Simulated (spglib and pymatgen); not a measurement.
**YSn₃ in Pm-3m**

```cif
data_Sn3Y
_chemical_formula_sum 'Y1 Sn3'
_space_group_name_H-M_alt 'Pm-3m'
_space_group_IT_number 221
_space_group_name_Hall '-P 4 2 3'
_cell_length_a 4.70033
_cell_length_b 4.70033
_cell_length_c 4.70033
_cell_angle_alpha 90.000
_cell_angle_beta 90.000
_cell_angle_gamma 90.000
loop_
_atom_site_label
_atom_site_type_symbol
_atom_site_symmetry_multiplicity
_atom_site_Wyckoff_symbol
_atom_site_fract_x
_atom_site_fract_y
_atom_site_fract_z
_atom_site_occupancy
Y1 Y 1 a 0.00000 0.00000 0.00000 1
Sn1 Sn 3 c 0.00000 0.50000 0.50000 1
```

### Question
What layers does a cut along (111) meet, and what is the surface unit cell?

### Answer
Surface mesh 6.647 Å × 6.647 Å, angle 120.0°, area 38.27 Å². The stacking repeats (up to a lateral shift) every 2.714 Å. Layers (atoms within 0.1 Å grouped), per mesh:

| layer | height (Å) | atoms | gap to next (Å) |
|---|---|---|---|
| 1 | 0.00 | Y Sn3 | 2.71 |

Coordinates from mp-11571 of the Materials Project (computed, not measured). Analysis: spglib and pymatgen, 0.01 Å.
